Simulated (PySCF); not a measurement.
## A small calculation by hand: refractive index and permittivity of the vapour

Si(F)2(Br)(Me) (CH₃BrF₂Si), SMILES C[Si](F)(F)Br.

Coordinates come from a r2SCAN-D4/def2-SVP optimisation.

CAM-B3LYP/def2-TZVP in PySCF gives a mean static polarisability of 52.1 bohr³ and a dipole moment of 2.39 D. Take an ideal gas at 298.15 K and 0.1 bar, whether or not the substance is that volatile.

### Question
Work out n − 1 in the optical limit and the static ε − 1.

### Answer

Polarisability volume α' = 52.1 × 0.148185 = 7.72 Å³. Number density N = p/kT = 2.43e-6 Å⁻³.
Dilute limit of Lorentz–Lorenz: n − 1 = 2π N α' = 0.00012.
Orientation term of Debye: μ²/(3kT) = 8.098 Å³ × μ²(D²) = 46.26 Å³.
ε − 1 = 4π N (α' + μ²/3kT) = 0.0016. Orientation of the dipole supplies 86 % of the static response; it can't follow optical fields. Vibrational polarisation and dispersion are left out.
